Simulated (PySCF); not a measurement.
Gas-phase reaction: 2 CrO3 + 4 ClO ⇌ 2 CrO2Cl2 + 3 O2

Computed with PySCF (xtb for GFN2) and rigid-rotor harmonic-oscillator thermochemistry at 1 bar. † marks an energy on the PBE0/def2-TZVP geometry and frequencies; other levels use their own. Open shells (unrestricted): ClO (multiplicity 2), O2 (multiplicity 3); the rest are closed-shell singlets. GFN2 has no spin-polarisation term. Spin-orbit splitting is ignored; it lowers the true energy and changes the entropy of ClO. B3LYP is the form with VWN-RPA correlation. Strong static correlation: CrO3.

ωB97M-V/def2-TZVP† gives ΔH°(298 K) = -876 kJ.

**Question.** What do GFN2-xTB, M06-2X/def2-TZVP†, B3LYP/def2-TZVP† give?

**Answer.** GFN2-xTB: -737 kJ; M06-2X/def2-TZVP†: -913 kJ; B3LYP/def2-TZVP†: -846 kJ. For scale, ΔH°(298 K) is -876 kJ at this level, -894 kJ at ωB97X-V/def2-TZVP†, and runs from -1035 to -737 kJ over the 14 levels computed.
